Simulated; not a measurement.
**A self-consistent single point of BCl3 (P1, 8 atoms in the cell) with the unnamed code**

Computed with LDA (PW92), default PAW files made with PBE (plane waves; the unnamed code).

The input file:

Input for the unnamed code:
```yaml
crystal:
  lattice:
    - [2.43093300, 1.40350000, 4.47130700]
    - [-2.43093300, 1.40350000, 4.47130700]
    - [0.00000000, -2.80700000, 4.47130700]
  atoms:
    - { symbol: B, position: [0.33798000, 0.32498400, 0.32999800] }
    - { symbol: B, position: [0.66200300, 0.66223100, 0.66574400] }
    - { symbol: Cl, position: [0.09580600, 0.75440800, 0.41731100] }
    - { symbol: Cl, position: [0.41920400, 0.10217800, 0.75338100] }
    - { symbol: Cl, position: [0.75050300, 0.42782200, 0.08965600] }
    - { symbol: Cl, position: [0.91039600, 0.24207300, 0.58456800] }
    - { symbol: Cl, position: [0.58097800, 0.90544200, 0.24851000] }
    - { symbol: Cl, position: [0.24313000, 0.58086300, 0.91083300] }
kpoints:
  mp_grid: { grid: [7, 7, 7] }
hamiltonian:
  xc: lda
  pseudopotentials: { kind: paw }
scf:
  occupations: { method: cold, width: 0.136 }
output:
  forces: true
  eigenvalues: true
  stress: true
```

Output (repeated stretches shortened):

```
WARN basis.ecutwfc = 420 eV, the default
WARN dft: RAYON_NUM_THREADS=1 ignored (pool sized by the plan → 1); use --threads N
Pseudopotentials: kind: paw
Pseudopotential: B, paw, valence charge 3
Pseudopotential: Cl, paw, valence charge 7
Crystal: 8 atoms, lattice volume = 91.532 Å³
Basis set: ecut = 420 eV, 1809 PW (Γ)
Bands: 32, of which v1, the nominal top of the filled ones, is band 24 counted from 1 (23 counted from 0)
Symmetry: 1 space group operations
Space group: P1 (ITA 1), of the structure as read, at distance tolerance 4.5e-5 Å
k-points: 172 of 343 (time reversal used)
PAW frozen core: B, regenerated for the run's functional, and the local potential with it
PAW frozen core: Cl, regenerated for the run's functional, and the local potential with it
Initial density: superposition of atomic densities (neutral atoms: chi_scale 0, normalization atom), corrected by the library's trained network
Initial wavefunctions: pseudopotential atomic-orbital guess
Eigensolver: davidson
Functional: x = slater, c = lda
SCF iter   1: F=—  HF=-6561.794243 eV  |F-HF|=—  |Δ(HF+E_count)|=         —  Δρ=8.14e-3  dr2=5.20e-2  ethr=1.77e-3  ⟨swp⟩=7.0  Hψ=25634  notcnv=0
all-band conjugate gradients solve this SCF's bands
preconditioner: auto → Resta (q_TF=auto, 2.450 Å⁻¹)
SCF iter   2: F=—  HF=-6561.784117 eV  |F-HF|=—  |Δ(HF+E_count)|=   1.01e-2  S|Δr|=    0.00e0  Δρ=4.27e-3  dr2=9.25e-3  ethr=1.08e-4  ⟨swp⟩=1.2  Hψ=7563  notcnv=0
SCF iter   3: F=—  HF=-6561.782238 eV  |F-HF|=—  |Δ(HF+E_count)|=   1.88e-3  S|Δr|=    0.00e0  Δρ=9.81e-4  dr2=6.89e-4  ethr=1.93e-5  ⟨swp⟩=2.0  Hψ=8784  notcnv=0
SCF iter   4: F=—  HF=-6561.782138 eV  |F-HF|=—  |Δ(HF+E_count)|=   9.97e-5  S|Δr|=    0.00e0  Δρ=1.63e-4  dr2=2.00e-5  ethr=1.43e-6  ⟨swp⟩=2.4  Hψ=8256  notcnv=0
SCF iter   5: F=—  HF=-6561.782138 eV  |F-HF|=—  |Δ(HF+E_count)|=   3.65e-8  S|Δr|=    0.00e0  Δρ=3.09e-5  dr2=6.04e-7  ethr=4.17e-8  ⟨swp⟩=2.0  Hψ=9174  notcnv=0
SCF iter   6: F=-6561.782139 eV  HF=-6561.782139 eV  |F-HF|=1.34e-8  |Δ(HF+E_count)|=   1.24e-7  S|Δr|=    0.00e0  Δρ=5.61e-6  dr2=3.32e-8  ethr=2.08e-10  ⟨swp⟩=8.3  Hψ=24802  notcnv=0
SCF 1 converged in 6 iterations: F = -6561.782139 eV  dr2 = 3.32e-8
SCF converged after 6 iterations
Stability not checked (fill_not_monotonic)
Free energy (F): -6561.782139 eV
Harris-Foulkes:  -6561.782139 eV  (|F-HF|=1.34e-8)
Internal energy: -6561.782139 eV  (E = F + TS)
E sigma→0 (E₀):  -6561.782139 eV
Fermi energy:    12.173884 eV
Step filling:    the computed levels leave a gap of 1.3353 eV = 9.8 smearing widths
--- Per-component energies (eV) ---
  E_band       = 174.290882
  E_kinetic    = 1102.317825
  E_local      = -711.879560  (includes V_loc(G=0)·N_el)
  E_nonlocal   = 208.013768
  E_hartree    = 197.552276
  E_xc         = -715.390421
  E_vxc        = -825.569629  (∫ρ·V_xc dr)
  E_paw        = -3895.376304  (= ΣΔE_a)
  E_vpaw       = 6.302991  (= ΣTr[D̂ρ^β])
  E_aug_tail   = 0.000602  (compensation charges beyond the density's cutoff)
  E_ewald      = -2748.254944
  E_core_change = 1.234619  (= ΣΔE_core)
  E_smearing   = 0.000000  (= −TS)
  E_closure    = -0.000000  (closes the sum)
  Σ components = -6561.782139   (vs F -6561.782139, Δ=0.00e0)
--- Forces (eV/Å), atoms counted from 1 ---
  atom   1  B     -0.18767881    -0.09508230     0.36822766
  atom   2  B      0.09968161     0.03425358     0.54538873
  atom   3  Cl    -0.60725609    -0.86132116    -2.24459774
  atom   4  Cl     1.06470237     0.14695440    -2.65495213
  atom   5  Cl    -0.18800340     0.42593266    -2.25058315
  atom   6  Cl     0.11735981     0.90707466     1.88555529
  atom   7  Cl    -0.85689365    -0.08024437     2.16669153
  atom   8  Cl     0.55809476    -0.47757008     2.18426601
  max |Σ_I F_I| component: 6.61e-6 eV/Å
--- Stress (GPa, compression-positive) ---
       40.313678       0.118804      -0.098920
        0.118804      39.633470       0.179058
       -0.098920       0.179058      39.913055
  P = ⅓ Tr σ = 39.9534 GPa (399.534 kbar)
  The stress holds the Pulay correction. Without it, at fixed plane waves, as pw.x and ABINIT print it: P = 39.8953 GPa
--- Band table (eV; the first three rows and the last of 172) ---
  k-point 0: bands = ["-8.8789", "-5.0065", "-4.3894", "-4.3116", "-3.8887", "-3.7837", "0.7378", "1.3718", "2.8100", "2.9020", "3.0834", "3.7624", "3.8219", "5.0174", "5.5128", "8.9333", "9.0245", "9.2380", "9.3538", "10.1799", "10.2705", [...]
  k-point 1: bands = ["-8.7364", "-4.9733", "-4.7627", "-4.4509", "-3.9396", "-3.7790", "0.9198", "1.3527", "2.5864", "2.8323", "3.3092", "3.8671", "4.5661", "5.5276", "6.0646", "7.8936", "8.7658", "9.3325", "9.4954", "9.7353", "9.8911", "10.7043", [...]
  k-point 2: bands = ["-8.3161", "-5.6912", "-4.8445", "-4.5934", "-4.1401", "-3.8435", "1.1392", "1.6118", "2.1289", "3.0594", "3.7842", "4.8918", "5.7430", "6.2316", "6.6807", "7.5929", "7.7333", "8.1699", "9.2433", "9.5987", "9.8564", "10.2228", [...]
  k-point 171: bands = ["-7.4175", "-6.7248", "-5.2427", "-4.9154", "-4.1480", "-3.7697", "1.1342", "2.0366", "2.8567", "3.7220", "4.3030", "4.8498", "6.1358", "6.6320", "7.0624", "7.5335", "7.8178", "8.1421", "8.6798", "9.1678", "9.4568", "9.5801", [...]
```

The run converged in 6 iterations.

The starting cell was generated: these elements placed on a structure prototype, without a prior relaxation; it need not be a known phase or ordering of this composition. Its atoms were displaced at random. With a pressure of about 40 GPa the cell is away from its equilibrium volume at this level. Forces in this geometry exceed 1 eV/Å. The unnamed code's pressure includes its estimate of the finite-basis (Pulay) stress.
